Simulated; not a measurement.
System: ZrOBr (charge 0, doublet). SMILES: [O]=[Zr][Br]

Atoms: Zr1, O2, Br3. Bonds: Zr1-O2, Zr1-Br3.

Bond lengths (Å) and angles (degrees) optimised at HF/STO-3G with the program; PBE/6-31G* with LANL2DZ past Ar with the program; B3LYP/6-31G* with LANL2DZ past Ar with the program, each started from the B3LYP-D3(BJ)/def2-TZVP structure of the last column. A row stands for all coordinates that are equal there. 6-31G* holds six Cartesian d functions. No wavenumbers were computed at HF/STO-3G, PBE/6-31G* with LANL2DZ past Ar, so these may be saddle points.

```
coordinate  HF/STO-3G  PBE/6-31G* with LANL2DZ past Ar  B3LYP/6-31G* with LANL2DZ past Ar  B3LYP-D3(BJ)/def2-TZVP
----------  ---------  -------------------------------  ---------------------------------  ----------------------
Zr1-O2          1.751                            1.759                              1.752                   1.734
Zr1-Br3         2.449                            2.562                              2.582                   2.528
O2-Zr1-Br3      109.1                            107.7                              110.0                   110.2
```

Mean signed difference of all 2 bond lengths from B3LYP-D3(BJ)/def2-TZVP: HF/STO-3G -0.031 Å, PBE/6-31G* with LANL2DZ past Ar 0.029 Å, B3LYP/6-31G* with LANL2DZ past Ar 0.036 Å.
